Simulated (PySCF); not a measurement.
BrF₂HSn. Atoms are numbered in the order given.

```xyz
5

Sn    -0.6915     0.2689     0.0000
F     -1.4254    -0.6728     1.5172
F     -1.4254    -0.6728    -1.5172
Br     1.7558    -0.0921     0.0000
H     -1.2215     1.8877     0.0000
```
Charge 0, spin multiplicity 1.

Geometry optimised at B3LYP-D3(BJ)/def2-SVP. The structure was generated by enumeration; whether it is a known compound was not checked. The def2 effective core potentials stand for the cores of Sn; spin–orbit coupling is left out.

Method: r2SCAN/def2-TZVP run with PySCF.

ESP charges are fitted to the potential on shells at 1.4 to 2.0 van der Waals radii. Atomic charges (e):

```csv
atom,Löwdin,ESP fit,Mulliken
Sn1,0.44,0.59,1.18
F2,-0.25,-0.27,-0.46
F3,-0.25,-0.27,-0.46
Br4,0.09,-0.10,-0.28
H5,-0.03,0.05,0.01
```
